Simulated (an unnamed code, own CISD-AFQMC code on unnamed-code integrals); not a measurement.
CH3Al, SMILES `[CH][AlH2]` (excited singlet) (charge 0, multiplicity 1). This singlet is an excited state, 0.80 eV above the relaxed triplet at the level composite: frozen-core CCSD(T) with HF/cc-pVQZ and the correlation energy extrapolated as X^-3 from cc-pVTZ and cc-pVQZ, plus CCSDT(Q) minus CCSD(T) in cc-pVDZ // PBE0-D3(BJ)/def2-TZVP (unnamed code).

Cartesian coordinates (Å):
SMILES: [CH][AlH2]
```xyz
5

C      1.1558    -0.1065    -0.0030
Al    -0.6818     0.0621     0.0143
H      2.2313    -0.1991    -0.0979
H     -1.2216     1.5439     0.1470
H     -1.4837    -1.3003    -0.0604
```
Charge 0, multiplicity 1.

Frozen-core energies in cc-pVDZ from the unnamed code at a geometry from PBE0-D3(BJ)/def2-TZVP; the HF reference has <S^2> = 0.00 (restricted, and unstable towards unrestricted orbitals) and the T1 diagnostic is 0.023.

```
level  energy (Ha)
-----  -----------
HF      -281.37449
MP2     -281.54402
CCSD    -281.58518
```

Task: Estimate the energies of CCSD(T), CCSDT, phaseless AFQMC, CISD trial (own CISD-AFQMC code on the unnamed code integrals; ±0.22 mHa) and CCSDT(Q), and give each level's difference from CCSDT(Q).

Result: 
```csv
level,energy (Ha),difference from CCSDT(Q) (mHa)
MP2,-281.54402,49.61
CCSD,-281.58518,8.46
CCSD(T),-281.59109,2.54
CCSDT,-281.59304,0.59
"phaseless AFQMC, CISD trial (own CISD-AFQMC code on the unnamed code integrals; ±0.22 mHa)",-281.59373,-0.09
CCSDT(Q),-281.59363,0.00
```
